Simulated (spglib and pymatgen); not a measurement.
This cell was written in a non-standard basis with a shifted origin.

```cif
data_Al3Ni3Y3
_chemical_formula_sum 'Al3 Ni3 Y3'
_space_group_name_H-M_alt 'P 1'
_space_group_IT_number 1
_cell_length_a 6.93797
_cell_length_b 7.95306
_cell_length_c 6.93797
_cell_angle_alpha 64.139
_cell_angle_beta 60.000
_cell_angle_gamma 29.265
loop_
_space_group_symop_operation_xyz
  'x, y, z'
loop_
_atom_site_label
_atom_site_type_symbol
_atom_site_fract_x
_atom_site_fract_y
_atom_site_fract_z
_atom_site_occupancy
Al1 Al 0.84507 0.78941 0.49570 1
Al2 Al 0.61253 0.78941 0.96078 1
Al3 Al 0.07761 0.78941 0.72824 1
Ni1 Ni 0.34507 0.28941 0.72824 1
Ni2 Ni 0.17841 0.78941 0.06158 1
Ni3 Ni 0.51174 0.78941 0.39491 1
Y1 Y 0.92811 0.28941 0.72824 1
Y2 Y 0.76203 0.28941 0.31128 1
Y3 Y 0.34507 0.28941 0.14520 1
```

### Question
Determine the space group and list the independent atoms.

### Answer
Hexagonal, point group -6m2, Pearson symbol hP9; the primitive cell holds 9 atoms. Sites, in one of the equivalent choices of origin:

Space group P-62m (No. 189); a = 6.9380 Å, b = 6.9380 Å, c = 3.8879 Å, α = 90.00°, β = 90.00°, γ = 120.00°

```tsv
atom	site	symmetry	x	y	z
Y	3f	m2m	0.0000	0.5830	0.0000
Al	3g	m2m	0.7675	0.7675	0.5000
Ni	2d	-6..	0.3333	0.6667	0.5000
Ni	1a	-62m	0.0000	0.0000	0.0000
```

Structure: Materials Project mp-13095, relaxed with DFT. (spglib and pymatgen; tolerance 0.01 Å.)
